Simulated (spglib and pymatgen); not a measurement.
Eu(ZnGa)2: tetragonal, a = 4.2518 Å, b = 4.2518 Å, c = 10.7317 Å, α = 90.00°, β = 90.00°, γ = 90.00°.

Q: Compute d for (113) and (312) and their interplanar angle.

A: d(113) = 2.302 Å, d(312) = 1.304 Å, angle between normals 34.9°; both lie in the zone [-1 7 -2].

Q: Give the spacings of the planes (100) and (-1 0 2) and the angle between them.

A: d(100) = 4.252 Å, d(-1 0 2) = 3.332 Å, angle between normals 141.6°; both lie in the zone [0 -1 0].

Q: Give the spacings of the planes (-2 2 1) and (2 2 -1) and the angle between them.

A: d(-2 2 1) = 1.489 Å, d(2 2 -1) = 1.489 Å, angle between normals 91.1°; both lie in the zone [-1 0 -2].

The structure is the DFT-relaxed one (GGA, GGA+U or r2SCAN) of Materials Project entry mp-1225416. Analysis: spglib and pymatgen, 0.01 Å.
